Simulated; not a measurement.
System: BeF (charge 0, doublet). SMILES: [Be][F]
Geometry: optimised at B3LYP-D3(BJ)/def2-TZVP.

Quantity: vertical ionisation energy (to the singlet state of charge +1; each state is the SCF solution reached for its spin), in eV. Valence correlation only, unless marked. Open shells are spin-unrestricted. No spin-orbit coupling. Non-relativistic. CBS(X,Y): correlation extrapolated as X^-3; Hartree-Fock from the larger set.

CCSD(T)/CBS(def2-TZVPPD,def2-QZVPPD) gives 9.05 eV.

Task: Another calculation gave 9.32 eV. Which level was it?
(A) wB97M-V/def2-TZVPD
(B) PBE/def2-TZVPD
(C) CAM-B3LYP/def2-TZVPD

Result: C, CAM-B3LYP/def2-TZVPD. The others give 9.20 (PBE), 8.96 (wB97M-V) eV.
